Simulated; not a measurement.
## Unnamed-code run on Mg2ZnP2 (P1, 5 atoms in the cell): self-consistent single point

Level of theory: LDA (PW92), default PAW files made with PBE (plane waves; the unnamed code).

This input was run:

Input for the unnamed code:
```yaml
crystal:
  lattice:
    - [4.014070, 0.000000, 0.000000]
    - [-2.007035, 3.476287, 0.000000]
    - [0.000000, 0.000000, 6.543880]
  atoms:
    - { symbol: Mg, position: [0.668051, 0.326948, 0.630614] }
    - { symbol: Mg, position: [0.329184, 0.654901, 0.998241] }
    - { symbol: Zn, position: [-0.006900, 0.003559, 0.363094] }
    - { symbol: P, position: [0.005808, 0.005261, 0.765111] }
    - { symbol: P, position: [0.670525, 0.342664, 0.242940] }
basis:
  ecutwfc: 420.0 eV
kpoints:
  mp_grid: { grid: [7, 7, 4], shift: [0.5, 0.5, 0.5] }
hamiltonian:
  xc: lda
  pseudopotentials: { kind: paw }
scf:
  occupations: { method: fixed }
output:
  forces: true
  eigenvalues: true
  stress: true
```

Log, with long lists cut:

```
WARN dft: RAYON_NUM_THREADS=1 ignored (pool sized by the plan → 1); use --threads N
Pseudopotentials: kind: paw
Pseudopotential: Mg, paw, valence charge 10
Pseudopotential: Zn, paw, valence charge 12
Pseudopotential: P, paw, valence charge 5
Crystal: 5 atoms, lattice volume = 91.314 Å³
Basis set: ecut = 420 eV, 1785 PW (Γ)
Bands: 26, of which v1, the nominal top of the filled ones, is band 21 counted from 1 (20 counted from 0)
Symmetry: 1 space group operations
Space group: P1 (ITA 1), of the structure as read, at distance tolerance 4.5e-5 Å
k-points: 98 of 196 (time reversal used)
PAW frozen core: Mg, regenerated for the run's functional, and the local potential with it
PAW frozen core: Zn, regenerated for the run's functional, and the local potential with it
PAW frozen core: P, regenerated for the run's functional, and the local potential with it
Initial density: superposition of atomic densities (neutral atoms: chi_scale 0, normalization atom), corrected by the library's trained network
Initial wavefunctions: pseudopotential atomic-orbital guess
Eigensolver: davidson
Functional: x = slater, c = lda
SCF iter   1: F=—  HF=-8504.026999 eV  |F-HF|=—  |Δ(HF+E_count)|=         —  Δρ=6.55e-3  dr2=2.86e-2  ethr=1.77e-3  ⟨swp⟩=5.6  Hψ=10520  notcnv=0  defer=286
all-band conjugate gradients solve this SCF's bands
preconditioner: auto → Resta (q_TF=auto, 2.397 Å⁻¹)
SCF iter   2: F=—  HF=-8504.013642 eV  |F-HF|=—  |Δ(HF+E_count)|=   1.34e-2  Δρ=3.09e-3  dr2=8.15e-3  ethr=6.81e-5  ⟨swp⟩=2.5  Hψ=5378  notcnv=0  defer=294
SCF iter   3: F=—  HF=-8504.011316 eV  |F-HF|=—  |Δ(HF+E_count)|=   2.33e-3  Δρ=1.28e-3  dr2=1.03e-3  ethr=1.94e-5  ⟨swp⟩=2.8  Hψ=4349  notcnv=0  defer=294
SCF iter   4: F=—  HF=-8504.011024 eV  |F-HF|=—  |Δ(HF+E_count)|=   2.92e-4  Δρ=5.42e-4  dr2=2.29e-4  ethr=2.45e-6  ⟨swp⟩=2.0  Hψ=3777  notcnv=0  defer=294
SCF iter   5: F=—  HF=-8504.010927 eV  |F-HF|=—  |Δ(HF+E_count)|=   9.66e-5  Δρ=1.65e-4  dr2=3.17e-5  ethr=5.45e-7  ⟨swp⟩=2.0  Hψ=3215  notcnv=0  defer=292
SCF iter   6: F=—  HF=-8504.010915 eV  |F-HF|=—  |Δ(HF+E_count)|=   1.18e-5  Δρ=4.34e-5  dr2=2.48e-6  ethr=7.54e-8  ⟨swp⟩=2.0  Hψ=3559  notcnv=0  defer=287
SCF iter   7: F=—  HF=-8504.010915 eV  |F-HF|=—  |Δ(HF+E_count)|=   6.27e-7  Δρ=8.52e-6  dr2=1.08e-7  ethr=5.90e-9  ⟨swp⟩=2.0  Hψ=4012  notcnv=0  defer=288
SCF iter   8: F=-8504.010915 eV  HF=-8504.010915 eV  |F-HF|=2.93e-9  |Δ(HF+E_count)|=   2.61e-8  Δρ=2.10e-6  dr2=7.78e-9  ethr=2.38e-10  ⟨swp⟩=11.8  Hψ=14773  notcnv=0
SCF 1 converged in 8 iterations: F = -8504.010915 eV  dr2 = 7.78e-9
SCF converged after 8 iterations
Free energy (F): -8504.010915 eV
Harris-Foulkes:  -8504.010915 eV  (|F-HF|=2.93e-9)
Internal energy: -8504.010915 eV  (E = F + TS)
E sigma→0 (E₀):  -8504.010915 eV
Fermi energy:    7.019279 eV
--- Per-component energies (eV) ---
  E_band       = -654.274570
  E_kinetic    = 426.352462
  E_local      = -5220.781736  (includes V_loc(G=0)·N_el)
  E_nonlocal   = 878.225906
  E_hartree    = 1991.972474
  E_xc         = -317.187160
  E_vxc        = -252.334483  (∫ρ·V_xc dr)
  E_paw        = -3377.518473  (= ΣΔE_a)
  E_vpaw       = -469.682471  (= ΣTr[D̂ρ^β])
  E_aug_tail   = -0.000357  (compensation charges beyond the density's cutoff)
  E_ewald      = -2887.166834
  E_core_change = 2.092803  (= ΣΔE_core)
  E_smearing   = -0.000000  (= −TS)
  E_closure    = -0.000000  (closes the sum)
  Σ components = -8504.010915   (vs F -8504.010915, Δ=0.00e0)
--- Forces (eV/Å), atoms counted from 1 ---
  atom   1  Mg    -0.08791462     0.23863672     0.14922655
  atom   2  Mg    -0.01007527     0.07719580    -0.18067017
  atom   3  Zn     0.17210328     0.01666433     0.01975684
  atom   4  P      0.00428037    -0.25127687     0.05013930
  atom   5  P     -0.07838910    -0.08122065    -0.03847216
  max |Σ_I F_I| component: 1.96e-5 eV/Å
--- Stress (GPa, compression-positive) ---
       -2.696703      -0.194457       0.035402
       -0.194457      -3.354136      -0.021685
        0.035402      -0.021685      -2.689719
  P = ⅓ Tr σ = -2.9135 GPa (-29.135 kbar)
  The stress holds the Pulay correction. Without it, at fixed plane waves, as pw.x and ABINIT print it: P = -2.9464 GPa
--- Band table (eV; the first three rows and the last of 98) ---
  k-point 0: bands = ["-68.3119", "-67.4096", "-35.7427", "-35.7337", "-35.7334", "-34.8428", "-34.8402", "-34.8393", "-4.2491", "-2.8878", "-0.2070", "-0.1891", "-0.0285", "0.0010", "0.0834", "1.9361", "5.2595", "5.6861", "6.0947", "6.7856", [...]
  k-point 1: bands = ["-68.3119", "-67.4096", "-35.7427", "-35.7337", "-35.7334", "-34.8428", "-34.8402", "-34.8393", "-4.0227", "-3.2632", "-0.2075", "-0.1900", "-0.0897", "-0.0003", "0.0114", "3.0592", "4.7427", "5.6138", "6.0067", "6.2722", [...]
  k-point 2: bands = ["-68.3119", "-67.4096", "-35.7427", "-35.7337", "-35.7334", "-34.8428", "-34.8402", "-34.8393", "-4.0230", "-3.2626", "-0.2075", "-0.1900", "-0.0879", "-0.0002", "0.0101", "3.0516", "4.7490", "5.6199", "6.0232", "6.2530", [...]
  k-point 97: bands = ["-68.3119", "-67.4096", "-35.7425", "-35.7349", "-35.7338", "-34.8438", "-34.8409", "-34.8397", "-3.0009", "-2.4465", "-0.2033", "-0.0897", "0.0332", "0.0389", "0.2544", "1.2995", "2.4234", "4.8481", "5.0900", "5.7406", [...]
```

The run converged in 8 iterations.

The starting cell comes from a database of computed structures (which also holds hypothetical and non-ambient phases and stackings), without a prior relaxation at this level. Its atoms were displaced at random from the sites of space group no. 156. The unnamed code's pressure includes its estimate of the finite-basis (Pulay) stress. The shifted mesh does not hold Γ, so a gap read on it misses any band edge there.
